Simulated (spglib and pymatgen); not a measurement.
Space group P-62m (No. 189); a = 6.7139 Å, b = 6.7139 Å, c = 4.1286 Å, α = 90.00°, β = 90.00°, γ = 120.00°

```
atom  site  symmetry       x       y       z
----  ----  --------  ------  ------  ------
Lu      3g       m2m  0.4069  0.4069  0.5000
Ga      3f       m2m  0.0000  0.2365  0.0000
Ga      2c      -6..  0.3333  0.6667  0.0000
Ni      1b      -62m  0.0000  0.0000  0.5000
```

Problem. How many optical modes are there at Γ, of which symmetry, and which show in IR and Raman spectra?

Solution. Point group -6m2, 9 atoms in the primitive cell, 27 modes. Γ = 2A1' + 2A2' + 7E' + A1'' + 4A2'' + 2E''. Acoustic: E' + A2''. IR active: 6E' + 3A2''. Raman active: 2A1' + 6E' + 2E''. Silent: 2A2' + A1''. (Labels as in phonopy's character tables, standard setting.)

Problem. State what symmetry allows for the dielectric, piezoelectric and elastic tensors.

Solution. 
```
Property                                                                                Value
------------------------  -------------------------------------------------------------------
Point group                                                                              -6m2
Centre of inversion                                                                        no
Chiral (Sohncke) group                                                                     no
Spontaneous polarisation                                                            forbidden
Dielectric tensor                                       2 independent; non-zero ε11, ε22, ε33
Piezoelectric tensor                                    1 independent; non-zero d11, d12, d26
Elastic tensor            5 independent; non-zero C11, C12, C13, C22, C23, C33, C44, C55, C66
```

(Cartesian frame: a along x, b in the xy plane; Voigt indices.)

The structure is the DFT-relaxed one (GGA, GGA+U or r2SCAN) of Materials Project entry mp-973878. (spglib and pymatgen; tolerance 0.01 Å.)
